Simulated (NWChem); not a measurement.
Molecule: C$_{3}$H$_{6}$OSi; SMILES C1OC=C[SiH2]1

```xyz
11

C      0.8198     1.1918     0.0000
C      1.3516    -0.0468     0.0000
Si    -0.0443    -1.2565     0.0000
C     -1.3075     0.1989     0.0000
O     -0.5148     1.4226     0.0000
H      1.3735     2.1286     0.0000
H      2.4263    -0.1811     0.0000
H     -0.1723    -2.1353     1.1973
H     -0.1723    -2.1353    -1.1973
H     -1.9501     0.2346     0.8854
H     -1.9501     0.2346    -0.8854
```
Atoms are numbered in this order, from 1.

Computed with NWChem. Medium grid unless said otherwise, to which SCAN and Minnesota functionals are sensitive. All runs use the structure optimised with B3LYP/6-31G* (spherical d). Hybrids' shares of exact exchange are those that their runs print; pure functionals count as 0. The functionals differ in more than this share.

```csv
row,share of exact exchange,highest occupied level (eV)
PBE/def2-SVP,0.00,-5.42
r2SCAN/def2-SVP,0.00,-5.70
TPSSh/def2-SVP,0.10,withheld
B3LYP/def2-SVP,0.20,-6.38
M06-2X/def2-SVP,0.54,-7.86
```

Question: Fit a straight line of the last column on the one before it, predict the withheld value, and compare with the run.

Answer: 
1. Means of the 4 shown rows: x = 0.185, y = -6.340. Slope Σ(x − x̄)(y − ȳ)/Σ(x − x̄)² = -0.8288/0.1947 = -4.257; intercept -5.552.
2. The shown rows scatter about the line by 0.100 (root mean square); the largest residual is -0.15, at r2SCAN/def2-SVP.
3. At x = 0.10 (TPSSh/def2-SVP; inside the shown range) the line gives -5.98.
4. The run gives -5.96, +0.02 from the line, 0.2 times the scatter.
